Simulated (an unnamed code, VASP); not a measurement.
# Cross-check of TaSeO (2H-TaOSe, 1 layer) between VASP and the unnamed code, part 2 of 2

Aim: how closely do two programs agree when they are given the same cell, functional and k mesh? Of the first pair: The structure shown is the start of the unnamed-code relaxation below; VASP solves that cell, so the two are compared at the walk's first step.

VASP 6.6.1 and the unnamed code.

So far: The structure; the unnamed code: relaxation, PBE; VASP: single point, PBE, start cell, pair 1.

### 3. VASP: single point, PBE, start cell, pair 1 (continued)

Level of this step: PBE; plane waves and PAW (Se, Ta_pv, O) (VASP).

Numbers of over 12 decimals in the logs are rounded to 6 here.

From OUTCAR (step 3):

```text
ion  position               nearest neighbor table
   1  0.333  0.667  0.421-   2 2.75   2 2.75   2 2.75
   2  0.000  0.000  0.521-   3 2.21   3 2.21   3 2.21   1 2.75   1 2.75   1 2.75
   3  0.333  0.667  0.579-   2 2.21   2 2.21   2 2.21

  LATTYP: Found a hexagonal cell.
 ALAT       =     3.2470600000
 C/A-ratio  =     6.2155568422

 Subroutine GETGRP returns: Found  6 space group operations
 (whereof  6 operations were pure point group operations)

The static configuration has the point symmetry C_3v.

 Found     19 irreducible k-points:

   k-points           NKPTS =     19   k-points in BZ     NKDIM =     19   number of bands    NBANDS=     17

   dimension x,y,z NGX =    24 NGY =   24 NGZ =  150
   dimension x,y,z NGXF=    48 NGYF=   48 NGZF=  300

   ENCUT  =  520.0 eV  38.22 Ry    6.18 a.u.   6.04  6.04 37.53*2*pi/ulx,y,z

   NELECT =      23.0000    total number of electrons

 k-points in reciprocal lattice and weights: Automatic mesh
   0.00000000  0.00000000  0.00000000       0.007
   0.08333333  0.00000000  0.00000000       0.042
   0.16666667  0.00000000  0.00000000       0.042
   0.25000000  0.00000000  0.00000000       0.042
   0.33333333  0.00000000  0.00000000       0.042
   0.41666667  0.00000000  0.00000000       0.042
   0.50000000  0.00000000  0.00000000       0.021
   0.08333333  0.08333333  0.00000000       0.042
   0.16666667  0.08333333  0.00000000       0.083
[...]
0.33333333  0.25000000  0.00000000       0.083
   0.33333333  0.33333333  0.00000000       0.014

 dipolmoment           0.000000      0.000000      0.063315 electrons x Angstroem

 average (electrostatic) potential at core
       1 -60.9383       2 -46.6543       3 -78.7564

 E-fermi :  -2.8939

 k-point     1 :       0.0000    0.0000    0.0000
  band No.  band energies     occupation
    ...
      7      -7.1319      2.00000
      8      -7.1319      2.00000
      9      -5.9041      2.00000
     10      -2.9271      1.32014
     11      -2.9271      1.32011
     12      -2.1282      0.00000
     13       0.0935      0.00000
     14       0.0935      0.00000
     15       0.2244      0.00000
     16       0.4819      0.00000
    ...

 k-point     2 :       0.0833    0.0000    0.0000
  band No.  band energies     occupation
    ...
      7      -7.2768      2.00000
      8      -7.1032      2.00000
      9      -5.8033      2.00000
     10      -3.3370      1.99972
     11      -3.0039      1.80032
     12      -2.1582      0.00000
     13      -0.2868      0.00000
     14       0.0139      0.00000
     15       0.2022      0.00000
     16       0.6508      0.00000
    ...

 k-point     3 :       0.1667    0.0000    0.0000
  band No.  band energies     occupation
    ...
      7      -7.5437      2.00000
      8      -7.0394      2.00000
      9      -5.6271      2.00000
     10      -4.3007      2.00000
     11      -3.1706      1.99212
     12      -2.4626      0.00036
     13      -0.6215      0.00000
     14      -0.0833      0.00000
     15       0.2261      0.00000
     16       0.9950      0.00000
    ...

  Total       -3.4944921     -3.4944909     -8.2938502      0.0000000      0.0000000      0.0000000
  in kB      -30.3817715    -30.3817618    -72.1082946      0.0000000      0.0000000      0.0000000
  external PRESSURE =     -44.2906093 kB  Pullay stress =       0.0000000 kB

  energy-cutoff  :      520.00
  volume of cell :      184.28
      direct lattice vectors                 reciprocal lattice vectors
     3.247060000  0.000000000  0.000000000     0.307970903  0.177807112  0.000000000
    -1.623530000  2.812036000  0.000000000     0.000000000  0.355614224  0.000000000
     0.000000000  0.000000000 20.182286000     0.000000000  0.000000000  0.049548401

 POSITION                                       TOTAL-FORCE (eV/Angst)
 -----------------------------------------------------------------------------------
     -0.00000      1.87469      8.50000         0.000000      0.000000      2.698935
      0.00000      0.00000     10.51197         0.000000     -0.000000     -0.274417
     -0.00000      1.87469     11.68229        -0.000000     -0.000000     -2.424517
 -----------------------------------------------------------------------------------
    total drift:                               -0.000000     -0.000510      0.000107

  FREE ENERGIE OF THE ION-ELECTRON SYSTEM (eV)
  ---------------------------------------------------
  free  energy   TOTEN  =       -24.1157981178 eV

  energy  without entropy=      -24.0728679373  energy(sigma->0) =      -24.09433303

 vacuum level on the upper side and lower side of the slab         3.353         2.098

 total charge
# of ion       s       p       d       tot
------------------------------------------
    1        1.484   2.271   0.043   3.798
    2        0.264   6.158   2.136   8.558
    3        1.572   3.342   0.000   4.914
--------------------------------------------------
tot          3.321  11.771   2.179  17.270

[... 3 further parts left out ...]
```

This run has no spin polarisation. Its electron count is odd, so without a moment it is a metal by construction.

### 4. Side by side

Known differences besides the potentials themselves: the data sets hold 35 valence electrons in the unnamed code (on its default PAW (the set named soft_2) files) and 23 in VASP; the cutoff is 420 eV in the unnamed code and 520 eV in VASP. Total energies have different zeros and are not compared.

Forces (eV/Å; atoms numbered as in POSCAR):

| atom | unnamed code x, y, z | VASP x, y, z |
| --- | --- | --- |
| Se1 | 0.000, 0.000, 2.716 | 0.000, 0.000, 2.699 |
| Ta2 | 0.000, 0.000, -0.257 | 0.000, 0.000, -0.274 |
| O3 | 0.000, 0.000, -2.459 | 0.000, 0.000, -2.425 |

The forces differ by 14 meV/Å r.m.s., which is 1.2 % of the r.m.s. force of 1.213 eV/Å (both taken over all components). Where the cell holds vacuum, a pressure given here is an average over it and none of the material.

### 5. The unnamed code: relaxation, PBE

This run makes the geometry at which the two programs are then compared.

The structure compared here is the end of the unnamed-code relaxation.

This is the run of step 2 again, met here at its other cell.

### 6. VASP: single point, PBE, cell relaxed in part, pair 2

The same cell, functional, mesh and smearing now go to VASP, with its own data sets.

INCAR reads:

```
SYSTEM = TaSeO
PREC = Accurate
ENCUT = 600
EDIFF = 1E-06
NELM = 120
ISMEAR = -1
SIGMA = 0.05
LREAL = .FALSE.
ALGO = Normal
GGA = PE
NBANDS = 17
LASPH = .TRUE.
LORBIT = 11
LWAVE = .FALSE.
LCHARG = .FALSE.
ISIF = 2
LDIPOL = .TRUE.
IDIPOL = 3
DIPOL = 0.5 0.5 0.507
LVHAR = .TRUE.
GGA_COMPAT = .FALSE.
NELMDL = -8
```

POSCAR reads:

```
TaSeO
1.0
    3.2150399507      0.0000000000      0.0000000000
   -1.6075199754      2.7843062715      0.0000000000
    0.0000000000      0.0000000000     20.1822861520
Se Ta O
1 1 1
Direct
    0.3333333333      0.6666666667      0.4303321570
    0.0000000000      0.0000000000      0.5199703060
    0.3333333333      0.6666666667      0.5705489674
```

KPOINTS reads:

```
Automatic mesh
0
Gamma
12 12 1
0 0 0
```

Potentials, in the order of the species: Se, Ta_pv and O (PBE family, release 64).

Launch:

```console
> mpirun -np 1 vasp_std
```

The program printed:

```text
[... set-up lines as in an earlier step ...]
 entering main loop
       N       E                     dE             d eps       ncg     rms          rms(c)
DAV:   1     0.154681036474E+03    0.15468E+03   -0.11422E+04   798   0.115E+03
DAV:   2    -0.929515868479E+01   -0.16398E+03   -0.16081E+03   801   0.236E+02
DAV:   3    -0.274079092334E+02   -0.18113E+02   -0.17839E+02   950   0.796E+01
DAV:   4    -0.277097269289E+02   -0.30182E+00   -0.30098E+00   863   0.113E+01
[...]
DAV:  24    -0.246529519189E+02   -0.35801E-05   -0.11667E-07   617   0.192E-03    0.509E-04
DAV:  25    -0.246529559307E+02   -0.40118E-05   -0.19930E-07   666   0.152E-03    0.357E-04
DAV:  26    -0.246529562306E+02   -0.29989E-06   -0.73813E-09   492   0.547E-04
   1 F= -.24652956E+02 E0= -.24634498E+02  d E =-.369161E-01
```

OUTCAR, selected parts (step 6):

```text
  Total        0.0977598      0.0977598      0.0791575     -0.0000000      0.0000000      0.0000000
  in kB        0.8669562      0.8669562      0.7019864     -0.0000000      0.0000000      0.0000000
  external PRESSURE =       0.8119663 kB  Pullay stress =       0.0000000 kB

 POSITION                                       TOTAL-FORCE (eV/Angst)
 -----------------------------------------------------------------------------------
     -0.00000      1.85620      8.68509         0.000000      0.000000     -0.043688
      0.00000      0.00000     10.49419        -0.000000      0.000000      0.001358
     -0.00000      1.85620     11.51498        -0.000000     -0.000000      0.042330
 -----------------------------------------------------------------------------------
    total drift:                                0.000000     -0.000000     -0.000121

  FREE ENERGIE OF THE ION-ELECTRON SYSTEM (eV)
  ---------------------------------------------------
  free  energy   TOTEN  =       -24.6529562306 eV

  energy  without entropy=      -24.6160401081  energy(sigma->0) =      -24.63449817

[... 1 part as in an earlier step ...]

[... 2 further parts left out ...]
[key lines of the parts left out:]
E-fermi :  -2.5888
```

### 7. Differences

What differs besides the data sets and the points named for the pairs above, as far as they apply: the data sets hold 35 valence electrons in the unnamed code (on its default PAW (the set named soft_2) files) and 23 in VASP; the cutoff is 420 eV in the unnamed code and 600 eV in VASP; the unnamed code's pressure holds a Pulay correction, VASP's none. Total energies have different zeros and are not compared.

The two programs side by side:

| quantity | unnamed code | VASP | difference |
| --- | --- | --- | --- |
| pressure (GPa) | -0.01 | 0.08 | -0.09 |
| work function, lower of the two faces (eV) | 5.13 | 5.13 | 0.00 |
| work function, higher of the two faces (eV) | 5.48 | 5.51 | -0.03 |

Forces (eV/Å; atoms numbered as in POSCAR):

| atom | unnamed code x, y, z | VASP x, y, z |
| --- | --- | --- |
| Se1 | 0.000, 0.000, -0.002 | 0.000, 0.000, -0.044 |
| Ta2 | 0.000, 0.000, 0.001 | 0.000, 0.000, 0.001 |
| O3 | 0.000, 0.000, 0.001 | 0.000, 0.000, 0.042 |

The forces differ by 20 meV/Å r.m.s., where the r.m.s. force is 0.001 eV/Å in the unnamed code and 0.020 eV/Å in VASP: the atoms lie near their places of rest in the unnamed code, so a percentage would say little (all taken over all components). Where the cell holds vacuum, a pressure given here is an average over it and none of the material.

### 8. Outcome

```yaml
r_m_s_force_difference_single_point_pbe_start_cell_pair_1: 1.2 % of the r.m.s. force
r_m_s_force_difference_single_point_pbe_cell_relaxed_in_part_pair_2: 20 meV/Å
```

**Reading.** The r.m.s. force difference is 20 meV/Å (single point, PBE, cell relaxed in part, pair 2), beyond the 12 meV/Å picked in this series as the mark of a large difference. The data sets hold unlike numbers of valence electrons (35 in the unnamed code and 23 in VASP), so part of the differences may come from the potentials. What causes the difference of the single point, PBE, cell relaxed in part, pair 2 pair stays open here. How closely two codes agree says nothing of how well the functional describes the real material.

[Lines on the potential files, build, host, timing and source positions are cut from VASP's logs without a mark.]

[Logs are printed without paths, hosts, clocks, repeated set-up lines and the standing remarks that a program may print on its own settings, such as how far it seeks lower states.]

[Hosts, paths, dates, database ids (printed as entryN), source tags and the programs' standing remarks are cut or masked in the printed files.]

[VASP runs that did not converge can be left out without a line of their own.]
